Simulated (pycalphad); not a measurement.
CALPHAD calculation (pycalphad, COST 507 light-alloy database (1999)), 1 atm. The data set is of 1999 and partly superseded. Amounts are mole fractions of atoms.

Question: Give the equilibrium state of Al-42.08Li (at.%) at 620 K.

Answer: 
```
T = 620.00 K, P = 101325 Pa, N = 1 mol of atoms
G = -34678 J/mol, H = -8292 J/mol, S = 42.56 J/(mol K)  (SER reference)
chemical potentials (J/mol): Al -21276, Li -53125
phase             fraction      x(Al)      x(Li)
ALLI                0.8872     0.5333     0.4667
FCC_A1              0.1128     0.9399     0.0601
```

Question: Give the equilibrium state of Al-42.08Li (at.%) at 940 K.

Answer: 
```
T = 940.00 K, P = 101325 Pa, N = 1 mol of atoms
G = -50784 J/mol, H = 7972 J/mol, S = 62.51 J/(mol K)  (SER reference)
chemical potentials (J/mol): Al -43029, Li -61458
phase             fraction      x(Al)      x(Li)
ALLI                0.5256     0.5257     0.4743
LIQUID              0.4744     0.6385     0.3615
```

Database names, with the compositions (at.%) that they take in these runs: ALLI: Al 52-54 Li 46-48. FCC_A1 is fcc.
